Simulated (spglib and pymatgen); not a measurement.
Simulated powder pattern, Co Kα, λ = 1.79026 Å (kinematic, ideal powder, no thermal factors, no anomalous dispersion; the 14 strongest lines at most, above 1 %, up to 2θ = 90°):

```csv
2θ (°),I/Imax (%)
25.42,37
28.20,23
32.45,50
37.67,100
43.52,42
50.03,30
56.84,19
58.42,13
60.91,17
68.44,22
73.45,10.0
79.08,15
85.46,10
85.62,20
```

**Question.** Pick the candidate that matches the pattern.
A) CeSi3Rh, I4mm (No. 107), a = b = 4.2214 Å, c = 9.8281 Å, α = β = γ = 90.00°
B) CeCoSi3, I4mm (No. 107), a = b = 4.0962 Å, c = 9.4640 Å, α = β = γ = 90.00°
C) AlSiTe3, P-31m (No. 162), a = b = 6.8893 Å, c = 7.4173 Å, α = β = 90.00°, γ = 120.00°
D) CeAlSi, I4₁md (No. 109), a = b = 4.2340 Å, c = 14.6950 Å, α = β = γ = 90.00°

**Answer.** D, CeAlSi, I4₁md (No. 109), a = b = 4.2340 Å, c = 14.6950 Å, α = β = γ = 90.00°

Other candidates: AlSiTe3, DFT-relaxed, Materials Project mp-31220; CeSi3Rh, DFT-relaxed, Materials Project mp-1070394; CeCoSi3, DFT-relaxed, Materials Project mp-1070753.

Structure: Materials Project mp-1206597, relaxed with DFT. Worked out with spglib and pymatgen to 0.01 Å.
